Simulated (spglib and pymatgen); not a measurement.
```cif
data_Co18Nd6P12
_chemical_formula_sum 'Nd6 Co18 P12'
_space_group_name_H-M_alt 'Pmmn :1'
_space_group_IT_number 59
_space_group_name_Hall 'P 2 2ab -1ab'
_cell_length_a 3.76705
_cell_length_b 10.66004
_cell_length_c 12.40288
_cell_angle_alpha 90.000
_cell_angle_beta 90.000
_cell_angle_gamma 90.000
loop_
_space_group_symop_operation_xyz
  'x, y, z'
  '-x, -y, z'
  'x+1/2, -y+1/2, -z'
  '-x+1/2, y+1/2, -z'
  '-x+1/2, -y+1/2, -z'
  'x+1/2, y+1/2, -z'
  '-x, y, z'
  'x, -y, z'
loop_
_atom_site_label
_atom_site_type_symbol
_atom_site_symmetry_multiplicity
_atom_site_Wyckoff_symbol
_atom_site_fract_x
_atom_site_fract_y
_atom_site_fract_z
_atom_site_occupancy
Nd1 Nd 2 b 0.50000 0.00000 0.47890 1
Nd2 Nd 4 e 0.50000 0.18120 0.20590 1
Co1 Co 2 a 0.00000 0.00000 0.84220 1
Co2 Co 2 a 0.00000 0.00000 0.29440 1
Co3 Co 2 b 0.50000 0.00000 0.00910 1
Co4 Co 4 e 0.00000 0.16700 0.00250 1
Co5 Co 4 e 0.00000 0.20390 0.56960 1
Co6 Co 4 e 0.00000 0.38160 0.28980 1
P1 P 2 a 0.00000 0.00000 0.11240 1
P2 P 2 a 0.00000 0.00000 0.66010 1
P3 P 4 e 0.00000 0.19290 0.38610 1
P4 P 4 e 0.00000 0.34760 0.10590 1
```

Task: Which lines does a powder of this crystal give with Ag Kα radiation (λ = 0.560885 Å)?

Result: Simulated powder pattern, Ag Kα, λ = 0.560885 Å (kinematic, ideal powder, no thermal factors, no anomalous dispersion; the 30 strongest lines at most, above 1 %, up to 2θ = 30°):

```json
[
 {"2θ (°)": "8.92", "d (Å)": "3.604", "I/Imax (%)": "4.9", "hkl": "(101)"},
 {"2θ (°)": "9.06", "d (Å)": "3.552", "I/Imax (%)": "4.8", "hkl": "(110)"},
 {"2θ (°)": "9.42", "d (Å)": "3.415", "I/Imax (%)": "5.9", "hkl": "(031)+(111)"},
 {"2θ (°)": "10.38", "d (Å)": "3.101", "I/Imax (%)": "7.5", "hkl": "(004)"},
 {"2θ (°)": "10.44", "d (Å)": "3.083", "I/Imax (%)": "7.2", "hkl": "(032)+(112)"},
 {"2θ (°)": "10.78", "d (Å)": "2.986", "I/Imax (%)": "8.5", "hkl": "(121)"},
 {"2θ (°)": "11.95", "d (Å)": "2.694", "I/Imax (%)": "15", "hkl": "(033)+(113)"},
 {"2θ (°)": "12.73", "d (Å)": "2.530", "I/Imax (%)": "8.7", "hkl": "(131)"},
 {"2θ (°)": "13.05", "d (Å)": "2.468", "I/Imax (%)": "6.6", "hkl": "(123)"},
 {"2θ (°)": "13.45", "d (Å)": "2.394", "I/Imax (%)": "36", "hkl": "(104)"},
 {"2θ (°)": "13.50", "d (Å)": "2.386", "I/Imax (%)": "100", "hkl": "(132)"},
 {"2θ (°)": "13.79", "d (Å)": "2.336", "I/Imax (%)": "19", "hkl": "(114)+(034)"},
 {"2θ (°)": "14.33", "d (Å)": "2.249", "I/Imax (%)": "16", "hkl": "(025)"},
 {"2θ (°)": "14.70", "d (Å)": "2.192", "I/Imax (%)": "7.4", "hkl": "(133)"},
 {"2θ (°)": "15.34", "d (Å)": "2.101", "I/Imax (%)": "6.9", "hkl": "(051)"},
 {"2θ (°)": "17.13", "d (Å)": "1.884", "I/Imax (%)": "30", "hkl": "(200)"},
 {"2θ (°)": "18.06", "d (Å)": "1.787", "I/Imax (%)": "16", "hkl": "(036)+(116)"},
 {"2θ (°)": "18.16", "d (Å)": "1.777", "I/Imax (%)": "13", "hkl": "(060)+(152)"},
 {"2θ (°)": "19.07", "d (Å)": "1.693", "I/Imax (%)": "9.6", "hkl": "(153)+(213)"},
 {"2θ (°)": "20.29", "d (Å)": "1.592", "I/Imax (%)": "6.2", "hkl": "(154)+(214)"},
 {"2θ (°)": "22.40", "d (Å)": "1.444", "I/Imax (%)": "8.9", "hkl": "(225)"},
 {"2θ (°)": "22.67", "d (Å)": "1.427", "I/Imax (%)": "5.6", "hkl": "(164)"},
 {"2θ (°)": "23.07", "d (Å)": "1.403", "I/Imax (%)": "6.8", "hkl": "(251)+(171)"},
 {"2θ (°)": "24.35", "d (Å)": "1.330", "I/Imax (%)": "4.7", "hkl": "(138)"},
 {"2θ (°)": "24.99", "d (Å)": "1.296", "I/Imax (%)": "12", "hkl": "(236)"},
 {"2θ (°)": "25.06", "d (Å)": "1.292", "I/Imax (%)": "9.5", "hkl": "(260)"},
 {"2θ (°)": "25.28", "d (Å)": "1.281", "I/Imax (%)": "10", "hkl": "(157)+(217)"},
 {"2θ (°)": "25.77", "d (Å)": "1.258", "I/Imax (%)": "6.0", "hkl": "(129)"},
 {"2θ (°)": "27.64", "d (Å)": "1.174", "I/Imax (%)": "4.8", "hkl": "(085)"},
 {"2θ (°)": "27.91", "d (Å)": "1.163", "I/Imax (%)": "11", "hkl": "(332)"}
]
```

The structure is the DFT-relaxed one (GGA, GGA+U or r2SCAN) of Materials Project entry mp-1197357. By spglib and pymatgen, symprec 0.01 Å.
